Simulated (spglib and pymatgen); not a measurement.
EuCdPd in Pnma

```cif
data_Cd4Eu4Pd4
_chemical_formula_sum 'Eu4 Cd4 Pd4'
_space_group_name_H-M_alt 'Pnma'
_space_group_IT_number 62
_space_group_name_Hall '-P 2ac 2n'
_cell_length_a 7.44406
_cell_length_b 4.38425
_cell_length_c 8.65783
_cell_angle_alpha 90.000
_cell_angle_beta 90.000
_cell_angle_gamma 90.000
loop_
_atom_site_label
_atom_site_type_symbol
_atom_site_symmetry_multiplicity
_atom_site_Wyckoff_symbol
_atom_site_fract_x
_atom_site_fract_y
_atom_site_fract_z
_atom_site_occupancy
Eu1 Eu 4 c 0.03550 0.25000 0.31880 1
Cd1 Cd 4 c 0.14111 0.25000 0.93779 1
Pd1 Pd 4 c 0.23852 0.75000 0.12678 1
```

Task: How many optical modes are there at Γ, of which symmetry, and which show in IR and Raman spectra?

Result: Point group mmm, 12 atoms in the primitive cell, 36 modes. Γ = 6Ag + 3B1g + 6B2g + 3B3g + 3Au + 6B1u + 3B2u + 6B3u. Acoustic: B1u + B2u + B3u. IR active: 5B1u + 2B2u + 5B3u. Raman active: 6Ag + 3B1g + 6B2g + 3B3g. Silent: 3Au. (Labels as in phonopy's character tables, standard setting.)

Coordinates from mp-11090 of the Materials Project (computed, not measured). Analysis: spglib and pymatgen, 0.01 Å.
